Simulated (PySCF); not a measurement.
Gas-phase reaction: MoO3 + OH + H → MoO2(OH)2

Computed with PySCF (xtb for GFN2) and rigid-rotor harmonic-oscillator thermochemistry at 1 bar. S°(298 K) at PBE0/def2-TZVP differs from the NASA 1993 table for MoO3 (+7 J/mol/K); whether the harmonic model or the table's entry is off was not settled. † marks an energy on the PBE0/def2-TZVP geometry and frequencies; other levels use their own. CCSD(T) freezes the core. Open shells (unrestricted): OH (multiplicity 2, electronic degeneracy 4), H (multiplicity 2); the rest are closed-shell singlets. GFN2 has no spin-polarisation term. Spin-orbit splitting is ignored; it lowers the true energy and changes the entropy of OH. B3LYP is the form with VWN-RPA correlation. Mo: scalar-relativistic def2 core potential, no spin-orbit coupling. No R ln 2 is added for the mirror-image form of MoO2(OH)2. CCSD(T) isn't extrapolated to the basis-set limit; its ΔH°(298 K) is -747.1 kJ in def2-SVP and -769.9 kJ in def2-TZVPP. The harmonic model lacks anharmonicity and excited electronic states, which grow with temperature; levels with a mode under 35 cm⁻¹ are left out. Strong static correlation: MoO3. Warning, large T1 diagnostic: MoO2(OH)2, MoO3 (CCSD(T)/def2-SVP†, CCSD(T)/def2-TZVPP†). Warning, point group unlike the PBE0 one: MoO2(OH)2 (GFN2-xTB).

ΔH° and ΔS° at 298 K: B3LYP/def2-TZVP† -768 kJ, -252 J/K; CCSD(T)/def2-SVP† -747 kJ, -252 J/K; CCSD(T)/def2-TZVPP† -770 kJ, -252 J/K; GFN2-xTB -1017 kJ, -249 J/K; M06-2X/def2-TZVP† -800 kJ, -252 J/K.

With the heat capacities included, give log10 K (1 bar) at 500, 1200, 1400, 1800, 2500 K from B3LYP/def2-TZVP†, CCSD(T)/def2-SVP†, CCSD(T)/def2-TZVPP†, GFN2-xTB, M06-2X/def2-TZVP†.


| T (K) | B3LYP/def2-TZVP† | CCSD(T)/def2-SVP† | CCSD(T)/def2-TZVPP† | GFN2-xTB | M06-2X/def2-TZVP† |
|---|---|---|---|---|---|
| 500 | 67.1 | 64.9 | 67.2 | 93.2 | 70.4 |
| 1200 | 20.3 | 19.4 | 20.4 | 31.3 | 21.7 |
| 1400 | 15.5 | 14.8 | 15.6 | 25.1 | 16.7 |
| 1800 | 9.2 | 8.6 | 9.3 | 16.7 | 10.2 |
| 2500 | 3.1 | 2.7 | 3.1 | 8.6 | 3.8 |
